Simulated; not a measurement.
DFT, PBE, plane waves, its soft PAW files of 3 December: Ba2H6Os, long cell, atoms displaced (from the phase in space group 225, mp-697044) (H30Ba10Os5), 45 atoms. Basis and mesh were picked for this test and aren't claimed converged.

```
Property                                                   Value
------------------------------  --------------------------------
cell                            5.72, 5.72, 28.61 Å; 60, 60, 60°
distance to the nearest atom                      1.65 to 2.85 Å
task                                                single point
k mesh                                                     4×4×1
hamiltonian.xc                                               pbe
kind of files                                                paw
scf.occupations.method                                  gaussian
scf.occupations.width                                    0.05 eV
output.forces                                               true
binding of workers (--pin)                                   off
k-point pools (--kpoint-pools)                                 1
memory maximum (--max-ram)                                  8GiB
accuracy                                        medium (default)
basis.precision                                   auto (default)
basis.xc_grid                                        2 (default)
scf.eigensolver.kind                              auto (default)
scf.convergence.dr2_threshold              6.62438e-07 (default)
scf.lower_state_search                           light (default)
k-points after symmetry                                       10
bands at the start                                           150
electrons                                                    210
plane waves at Γ                                           13051
cutoff (eV)                                                  420
FFT grid                                               40×40×192
symmetry operations                                            1
```

Settings of this run: scf.mixing.algorithm = anderson, scf.mixing.preconditioner = auto, scf.mixing.ndim = 1, scf.algorithm = auto; 4 threads.

| iteration | dr2 (eV) | Hψ |
|---|---|---|
| 1 | 8.69e1 | 7596 |
| 2 | 2.77e1 | 3354 |
| 3 | 4.41e0 | 2866 |
| 4 | 1.70e0 | 2272 |
| 5 | 3.99e-1 | 1634 |
| 6 | 1.90e-1 | 2193 |
| 7 | 6.23e-2 | 1570 |
| 8 | 3.23e-2 | 1512 |
| 9 | 1.38e-2 | 1446 |
| 10 | 7.41e-3 | 1118 |
| 11 | 3.69e-3 | 1114 |
| 12 | 2.01e-3 | 1114 |
| 13 | 1.07e-3 | 1114 |
| 14 | 5.88e-4 | 1133 |
| 15 | 3.22e-4 | 1519 |
| 16 | 1.79e-4 | 1146 |
| 17 | 9.93e-5 | 1151 |
| 18 | 5.57e-5 | 1158 |
| 19 | 3.12e-5 | 1162 |
| 20 | 1.76e-5 | 1163 |
| 21 | 9.93e-6 | 1163 |
| 22 | 5.62e-6 | 1163 |
| 23 | 3.18e-6 | 1185 |
| 24 | 1.81e-6 | 1196 |
| 25 | 1.03e-6 | 1196 |
| 26 | 5.81e-7 | 2911 |

It converged after 26 SCF iterations (all cycles of the run, searches included).

**Question.** Which change of one setting makes this cycle converge in far fewer steps?

**Answer.** One answer among several that fit: scf.mixing.ndim = not set (11 SCF iterations (all cycles of the run, searches included)) or scf.mixing.ndim = 16 (11 SCF iterations (all cycles of the run, searches included)) or scf.mixing.ndim = 4 (14 SCF iterations (all cycles of the run, searches included)), all else kept. The first change moves the result by: energy under 0.001 meV/atom, forces (largest component) 0.10 meV/Å. Counts are of single runs.

Keys are those of the program.
